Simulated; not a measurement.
C2H2 (SMILES [C]=C) moved off its minimum; all values from the program, cores frozen in correlated methods.
(charge 0, multiplicity 1)
```xyz
4

C     -0.5281     0.0756     0.1743
C      0.6992    -0.1065    -0.4112
H     -0.5589     0.7305     0.9365
H     -1.1427    -0.5238    -0.1996
```

| level | largest force (eV/Å) | on atom | rms difference from CCSD(T)/aug-cc-pVTZ (eV/Å) | dipole (D) |
|---|---|---|---|---|
| HF/def2-TZVPP | 11.26 | C1 | 0.680 | 1.99 |
| PBE/def2-TZVPP | 10.23 | C1 | 0.209 | 2.04 |
| r2SCAN/def2-TZVPP | 10.50 | C1 | 0.342 | 2.06 |
| B3LYP/def2-TZVPP | 10.46 | C1 | 0.341 | 2.01 |
| wB97M-V/def2-TZVPP | 10.64 | C1 | 0.431 | 1.96 |
| MP2/aug-cc-pVTZ | 10.03 | C1 | 0.154 | 1.99 |
| CCSD(T)/aug-cc-pVTZ | 9.77 | C1 | 0.000 | 1.95 |

The differences count from one level among others, with limits of its own. Forces at CCSD(T)/aug-cc-pVTZ (eV/Å):

```csv
atom,Fx,Fy,Fz
C1,9.452,2.171,-1.210
C2,-2.600,0.552,1.303
H3,-0.773,2.158,2.654
H4,-6.079,-4.881,-2.747
```

Doubts at one or more of the structures used: a restricted determinant that unrestricted orbitals would lower (MP2/aug-cc-pVTZ, CCSD(T)/aug-cc-pVTZ).
